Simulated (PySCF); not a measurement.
Constitutional and geometric isomers with formula C2H6N2O. Gas-phase values, no solvent. One relaxed conformer stands for each flexible species; it need not be the lowest. Strings in code marks are SMILES.

Quantity: electronic energy of isomers of C2H6N2O relative to `NCNC=O`, in kJ/mol.

Level 1: r2SCAN-D4/def2-TZVP (PySCF)
Level 2: B3LYP/6-311+G** // r2SCAN-D4/def2-TZVP (PySCF)
Level 3: M06-2X/6-31G* // r2SCAN-D4/def2-TZVP (PySCF)
Level 4: PBE/6-31G* // r2SCAN-D4/def2-TZVP (PySCF)

| species | level 2 | level 3 | level 4 |
|---|---|---|---|
| `C/N=C(/N)O` | 22.99 | 17.92 | 24.80 |
| `N/C=N\CO` (C–N–C–O torsion -52°, N–C–O–H torsion -61°) | 56.0 | 55.6 | 62.5 |
| `[H]/N=C/OCN` | 72.9 | 69.0 | 75.6 |
| `[H]/N=C(\O)NC` (C–N–C–O torsion -171°, N–C–O–H torsion -2°) | 17.06 | 14.23 | 23.93 |
| `NC/N=C/O` | 52.8 | 52.0 | 56.8 |

Task: What does level 1 give for each, and how far do the other levels lie from it on average?

Result: 
- `C/N=C(/N)O`: 11.95
- `N/C=N\CO` (C–N–C–O torsion -52°, N–C–O–H torsion -61°): 54.6
- `[H]/N=C/OCN`: 69.8
- `[H]/N=C(\O)NC` (C–N–C–O torsion -171°, N–C–O–H torsion -2°): 9.36
- `NC/N=C/O`: 52.9
Mean absolute difference from level 1, which has limits of its own, over these rows (drawn at random from the members that have all these levels): level 2 4.66 kJ/mol, level 3 2.74 kJ/mol, level 4 9.01 kJ/mol.
